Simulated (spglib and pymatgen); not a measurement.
A powder of ScCoC2 is tetragonal.

Simulated powder pattern, Mo Kα, λ = 0.71073 Å (kinematic, ideal powder, no thermal factors, no anomalous dispersion; the 18 strongest lines at most, above 1 %, up to 2θ = 45°):

| 2θ (°) | I/Imax (%) |
|---|---|
| 5.67 | 72 |
| 11.36 | 16 |
| 13.47 | 10 |
| 16.70 | 29 |
| 17.07 | 44 |
| 18.21 | 100 |
| 20.74 | 64 |
| 24.55 | 41 |
| 25.22 | 7.1 |
| 28.78 | 37 |
| 29.84 | 9.3 |
| 30.06 | 30 |
| 33.66 | 8.7 |
| 35.00 | 12 |
| 39.19 | 11 |
| 39.73 | 15 |
| 41.03 | 12 |
| 42.84 | 9.9 |

Task: Index the lines and give the lattice centring and cell parameters.

Result: Centring P, a = 3.3428 Å, b = 3.3428 Å, c = 7.1815 Å, α = 90.00°, β = 90.00°, γ = 90.00°. Lines: 5.67° (001), 11.36° (002), 13.47° (101), 16.70° (102), 17.07° (003), 18.21° (111), 20.74° (112), 24.55° (200), 25.22° (201), 28.78° (114), 29.84° (212), 30.06° (203), 33.66° (115), 35.00° (220), 39.19° (223), 39.73° (311), 41.03° (312), 42.84° (206). The structure behind the pattern has space group P4/nmm, origin choice 1 (No. 129); the lines alone need not fix it.

Structure: Materials Project mp-615314, relaxed with DFT. Worked out with spglib and pymatgen to 0.01 Å.
